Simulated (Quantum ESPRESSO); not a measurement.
```
KLuRb2Cl6
1.0
    0.00000     5.57465     5.57465
    5.57465     0.00000     5.57465
    5.57465     5.57465     0.00000
K Rb Lu Cl
1 2 1 6
Direct
  0.50000   0.50000   0.50000
  0.75000   0.75000   0.75000
  0.25000   0.25000   0.25000
  0.00000   0.00000   0.00000
  0.76872   0.23128   0.23128
  0.23128   0.76872   0.76872
  0.23128   0.76872   0.23128
  0.76872   0.23128   0.76872
  0.23128   0.23128   0.76872
  0.76872   0.76872   0.23128
```
The cell comes from the Materials Project (a computed structure). It is KRb2LuCl6 in Fm-3m; whether this form has been observed was not checked. Stability against distortions was not tested. Forces on the atoms reach 0.25 eV/Å at this level. The run has no spin polarisation.

A lattice sum over point charges, one formal value an element (K +1, Rb +1, Lu +3, Cl -1), with no Sternheimer factor, costs far less than a self-consistent run. Taken along the main axis of each site's self-consistent tensor, it gives:

```tsv
site	V along that axis, point charges (a.u.)
Cl (atoms 5, 6, 7, 8, 9, 10)	0.045
```

### Question
How do the values of the PAW reconstruction of the field gradient on a scalar-relativistic PBE ground state (a modified build of Quantum ESPRESSO, JTH datasets) compare?

### Answer
```
site  Vzz, PAW (a.u.)  PAW over point charges
----  ---------------  ----------------------
Cl              0.378                     8.5
```
  Cores are frozen. Against all-electron runs on small test molecules, this scheme's |Vzz| missed by −3 to −9 % on Cl.
